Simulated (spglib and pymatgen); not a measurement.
Ta7Fe6 in R-3m

Space group R-3m, hexagonal axes (No. 166); a = b = 4.939 Å, c = 27.054 Å, α = β = 90.00°, γ = 120.00°

```tsv
atom	site	symmetry	x	y	z
Ta	3a	-3m	0.0000	0.0000	0.0000
Ta	6c	3m	0.0000	0.0000	0.1669
Ta	6c	3m	0.0000	0.0000	0.3476
Ta	6c	3m	0.0000	0.0000	0.4509
Fe	18h	.m	0.3399	0.1699	0.0781
```

Question: Describe the stacking of atomic layers parallel to (110) and the surface mesh of an ideal cut.

Answer: Surface mesh 8.554 Å × 9.458 Å, angle 107.5°, area 77.14 Å². The stacking repeats (up to a lateral shift) every 2.469 Å. Layers (atoms within 0.1 Å grouped), per mesh:

```tsv
layer	height (Å)	atoms	gap to next (Å)
1	0.00	Fe2 Ta7	1.23
2	1.23	Fe4	1.23
```

The structure is the DFT-relaxed one (GGA, GGA+U or r2SCAN) of Materials Project entry mp-1103826. Analysis: spglib and pymatgen, 0.01 Å.
